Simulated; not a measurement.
Input:

Input for the program:
```yaml
crystal:
  periodic: [false, false, false]
  atoms:
    - {symbol: F, position_ang: [1.53072657, -0.01608122, 0.01545347]}
    - {symbol: Si, position_ang: [-0.00119220, 0.00873593, -0.01162975]}
    - {symbol: F, position_ang: [-0.74565030, 1.34807724, -0.01979322]}
    - {symbol: F, position_ang: [-0.78811863, -1.30618912, -0.02981044]}
basis:
  gaussian:
    orbitals: def2-TZVP
hamiltonian:
  xc: b3lyp
  dispersion: d3bj
total_charge: 1
relax: {f_tol: 0.002, max_steps: 150}
```

Problem. Predict the final energy.

Solution. -588.99736 Eh (B3LYP-D3(BJ)/def2-TZVP). The basis has 130 functions.
